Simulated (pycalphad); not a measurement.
Source of the numbers: pycalphad with the COST 507 light-alloy database (1999); pressure 1 atm. The data set is of 1999 and partly superseded. Amounts are mole fractions of atoms.

Give the equilibrium state of Al-14.38Li (wt.%) at 525 K.


```
T = 525.00 K, P = 101325 Pa, N = 1 mol of atoms
G = -30000 J/mol, H = -10015 J/mol, S = 38.07 J/(mol K)  (SER reference)
chemical potentials (J/mol): Al -16791, Li -50231
phase             fraction      x(Al)      x(Li)
ALLI                0.8288     0.5304     0.4696
FCC_A1              0.1712     0.9663     0.0337
```

Give the equilibrium state of Al-14.38Li (wt.%) at 900 K.

ALLI, fraction 0.576, with 18.4 Li wt.%; LIQUID, fraction 0.424, with 9.8 Li wt.%.

Database names, with the compositions (at.%) that they take in these runs: ALLI: Al 52-54 Li 46-48. FCC_A1 is fcc.
